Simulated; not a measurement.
DFT, PBE, plane waves, the program's default PAW files, spin-polarised: TbSb, 2x2x1 supercell, atoms displaced (from the phase in space group 225, mp-2724) (Sb4Tb4), 8 atoms, spin-polarised from a ferromagnetic start (6 μB on Tb). Basis and mesh were picked for this test and aren't claimed converged.

| Property | Value |
|---|---|
| cell | 8.79, 8.79, 4.40 Å; 60, 60, 60° |
| distance to the nearest atom | 2.92 to 3.04 Å |
| task | relax |
| k mesh | 2×2×4 |
| hamiltonian.xc | pbe |
| kind of files | paw |
| scf.occupations.method | fermi_dirac |
| scf.occupations.width | 0.05 eV |
| output.forces | true |
| magnetization.spin_polarized | true |
| relax.max_steps | 80 |
| binding of workers (--pin) | off |
| k-point pools (--kpoint-pools) | 1 |
| memory maximum (--max-ram) | 8GiB |
| accuracy | medium (default) |
| basis.precision | auto (default) |
| basis.xc_grid | 2 (default) |
| scf.mixing.preconditioner | auto (default) |
| scf.convergence.dr2_threshold | 1e-07 (default) |
| scf.lower_state_search | light (default) |
| k-points after symmetry (for each spin) | 12 |
| bands at the start | 96 |
| electrons | 136 |
| plane waves at Γ | 4713 |
| cutoff (eV) | 420 |
| FFT grid | 60×60×30 |
| symmetry operations | 1 |

One run each.

All on 4 threads. Base settings, kept where nothing else is said: relax.density_extrapolation = transplant (default), scf.eigensolver.kind = auto (default), scf.mixing.algorithm = auto (default). The settings tried:
- relax.density_extrapolation = none
- scf.eigensolver.kind = davidson
- the base settings
- relax.density_extrapolation = second_order
- scf.mixing.algorithm = anderson
- scf.mixing.algorithm = broyden

Task: Name the extremes by SCF iterations (all cycles of the run, searches included): fewest, most, and any that don't converge.

Result: Fewest SCF iterations (all cycles of the run, searches included), with those close behind: relax.density_extrapolation = second_order (44); the base settings (49). Most among those that reach the base run's result: relax.density_extrapolation = none (81). All converged.

```csv
setting,"SCF iterations (all cycles of the run, searches included)",applications of H to a band,geometry steps,end
relax.density_extrapolation = second_order,44,225442,4,converged
the base settings,49,249099,4,converged
scf.eigensolver.kind = davidson,59,409804,4,converged
scf.mixing.algorithm = broyden,61,281484,4,converged
scf.mixing.algorithm = anderson,65,301508,4,converged
relax.density_extrapolation = none,81,488227,4,converged
```

An iteration's cost differs between solvers, so these counts don't give the time.

Keys are those of the program.
